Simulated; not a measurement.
Sensitivity of a calculation on LaBr3 (P6_3/m, 8 atoms in the cell) to its settings

```yaml
crystal:
  lattice:
    - [7.95973, 0.00000, 0.00000]
    - [-3.97986, 6.89333, 0.00000]
    - [0.00000, 0.00000, 4.45758]
  atoms:
    - { symbol: La, position: [0.66667, 0.33333, 0.75000] }
    - { symbol: La, position: [0.33333, 0.66667, 0.25000] }
    - { symbol: Br, position: [0.61345, 0.70020, 0.75000] }
    - { symbol: Br, position: [0.38655, 0.29980, 0.25000] }
    - { symbol: Br, position: [0.91325, 0.61345, 0.25000] }
    - { symbol: Br, position: [0.08675, 0.38655, 0.75000] }
    - { symbol: Br, position: [0.29980, 0.91325, 0.75000] }
    - { symbol: Br, position: [0.70020, 0.08675, 0.25000] }
```

Base run A: HSE06, default PAW files made with PBE, self-consistent single point.

Its settings: basis.ecutwfc = 420 eV; kpoints.mp_grid.grid = 2 2 3; hamiltonian.xc = hse06; hamiltonian.pseudopotentials = {kind: paw} (the program's default PAW files); scf.occupations.method = gaussian; scf.occupations.width = 0.01 eV.

The starting cell comes from a database of computed structures (which also holds hypothetical and non-ambient phases and stackings), without a prior relaxation at this level. Its lattice was rescaled by a random factor within 2.5 % of one. The program's pressure includes its estimate of the finite-basis (Pulay) stress.

ΔF is the free energy per atom less that of run A. A dash stands where there is no value to compare (another energy zero or no entropy term, no result, no spin, no clean gap, or a mesh too coarse for one). Total energies depend on the potentials, the functional and any Hubbard or dispersion term, so they are compared only between runs that share all of them.

Runs:
- B: hamiltonian.xc: hse06 → pbesol [PBEsol]
- C: hamiltonian.xc: hse06 → pbe0 [PBE0]
- D: scf.convergence.dr2_threshold: default (1e-07 eV) → 1e-05 eV
- E: scf.mixing.algorithm: default (the program chose MSR1) → broyden; scf.mixing.beta: default → 0.05
- F: scf.mixing.preconditioner: default (the program chose none) → kerker; scf.mixing.q_tf: default → 1.5
- G: scf.mixing.algorithm: default (the program chose MSR1) → anderson

```
run  ΔF (meV/atom)  pressure (GPa)  largest force (eV/Å)  gap on the mesh (eV)
---  -------------  --------------  --------------------  --------------------
A             0.00            1.51                 0.063                 4.631
B                –           -0.40                 0.032                 3.109
C                –            1.51                 0.068                 5.359
D             0.00            1.51                 0.063                 4.631
E             0.00            1.51                 0.063                 4.631
F             0.00            1.51                 0.063                 4.631
G             0.00            1.51                 0.063                 4.631
```

Run C against A: The pressure stays at 1.51 GPa, the largest force goes from 0.063 to 0.068 eV/Å and the gap on the mesh goes from 4.631 to 5.359 eV.

Run B against A: The pressure goes from 1.51 to -0.40 GPa, the largest force goes from 0.063 to 0.032 eV/Å and the gap on the mesh goes from 4.631 to 3.109 eV.

Run F against A: The free energy hardly moves (within 1 meV/atom), the pressure stays at 1.51 GPa, the largest force stays at 0.063 eV/Å and the gap on the mesh stays at 4.631 eV.

Keys are those of the program.
